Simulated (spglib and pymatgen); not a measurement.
# LiNiO$_{2}$ in R-3m

Space group R-3m, hexagonal axes (No. 166); a = 2.857 Å, b = 2.857 Å, c = 14.062 Å, α = 90.00°, β = 90.00°, γ = 120.00°

| atom | site | symmetry | x | y | z |
|---|---|---|---|---|---|
| Li | 3a | -3m | 0.0000 | 0.0000 | 0.0000 |
| Ni | 3b | -3m | 0.0000 | 0.0000 | 0.5000 |
| O | 6c | 3m | 0.0000 | 0.0000 | 0.2410 |

Expand the sites to the full conventional cell.

12 atoms, in fractional coordinates:

```csv
atom,x,y,z
Li,0.0000,0.0000,0.0000
Li,0.3333,0.6667,0.6667
Li,0.6667,0.3333,0.3333
Ni,0.0000,0.0000,0.5000
Ni,0.3333,0.6667,0.1667
Ni,0.6667,0.3333,0.8333
O,0.0000,0.0000,0.2410
O,0.0000,0.0000,0.7590
O,0.3333,0.6667,0.4257
O,0.3333,0.6667,0.9077
O,0.6667,0.3333,0.0923
O,0.6667,0.3333,0.5743
```

Structure: Materials Project mp-25411, relaxed with DFT. Analysis: spglib and pymatgen, 0.01 Å.
